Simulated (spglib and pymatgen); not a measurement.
```yaml
crystal:
  lattice:
    - [4.44685, 0.00000, 0.00000]
    - [0.00000, 4.44685, 0.00000]
    - [0.00000, 0.00000, 10.19751]
  atoms:
    - { symbol: La, position: [0.50000, 0.00000, 0.74998] }
    - { symbol: La, position: [0.00000, 0.50000, 0.25002] }
    - { symbol: Ge, position: [0.00000, 0.50000, 0.87508] }
    - { symbol: Ge, position: [0.50000, 0.00000, 0.12492] }
    - { symbol: Ge, position: [0.50000, 0.00000, 0.37551] }
    - { symbol: Ge, position: [0.00000, 0.50000, 0.62449] }
    - { symbol: Pd, position: [0.00000, 0.00000, 0.50000] }
    - { symbol: Pd, position: [0.00000, 0.00000, 0.00000] }
    - { symbol: Pd, position: [0.50000, 0.50000, 0.50000] }
    - { symbol: Pt, position: [0.50000, 0.50000, 0.00000] }
```

Task: Compute the reciprocal basis b1, b2, b3 (a_i·b_j = 2π δ_ij).

Result: rows in 1/Å:
```
1.4130  0.0000  0.0000
0.0000  1.4130  0.0000
0.0000  0.0000  0.6161
```

Zone volume 1.230 Å⁻³.

Task: How many irreducible k-points remain of a Γ-centred 10×10×6 mesh, with time reversal?

Result: 84 of 600.

Coordinates from mp-1223497 of the Materials Project (computed, not measured). Worked out with spglib and pymatgen to 0.01 Å.
